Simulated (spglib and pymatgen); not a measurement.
An unreduced description of a crystal follows.

```xyz
20
Lattice="3.9019 -6.7218 5.2262 8.9188 -4.1868 4.7411 6.8114 0.3507 6.6580" Properties=species:S:1:pos:R:3 pbc="T T T"
Fe     8.7952    -3.4963     6.6767
Fe     9.6925    -4.5885    10.2483
Fe    14.1518    -6.6819    12.6189
Fe     4.3358    -1.4029     4.3062
Gd     9.9322    -6.4025     7.5679
Gd     6.1333    -3.9754     5.1335
Gd    11.5601    -7.3119    11.0118
Gd    11.4571    -3.0172     8.2200
O      7.7793    -5.2671     6.8411
O     12.2930   -10.2415     9.9319
O     17.3995   -10.3078    14.3745
O      7.0682    -2.4880     6.9682
O      9.1993    -3.4729     8.6479
O      1.6034    -0.3178     1.6442
O      4.0928    -3.4066     4.2052
O      8.1900    -7.9680     7.5268
O     10.2686    -8.3560     9.4022
O     13.7131    -8.4473    11.7386
O     13.3023    -5.7463    11.0529
O     11.2237    -5.3584     9.1775
```

Problem. Find the space group, the conventional cell and the occupied Wyckoff positions.

Solution. Orthorhombic, point group mmm, Pearson symbol oP20; the primitive cell holds 20 atoms. Sites, in one of the equivalent choices of origin:

Space group Pnma (No. 62); a = 5.642 Å, b = 7.682 Å, c = 5.358 Å, α = β = γ = 90.00°

| atom | site | symmetry | x | y | z |
|---|---|---|---|---|---|
| Gd | 4c | .m. | 0.0658 | 0.2500 | 0.9834 |
| Fe | 4b | -1 | 0.0000 | 0.0000 | 0.5000 |
| O | 8d | 1 | 0.1963 | 0.5545 | 0.1944 |
| O | 4c | .m. | 0.4645 | 0.2500 | 0.1057 |

Coordinates from mp-600576 of the Materials Project (computed, not measured). Worked out with spglib and pymatgen to 0.01 Å.
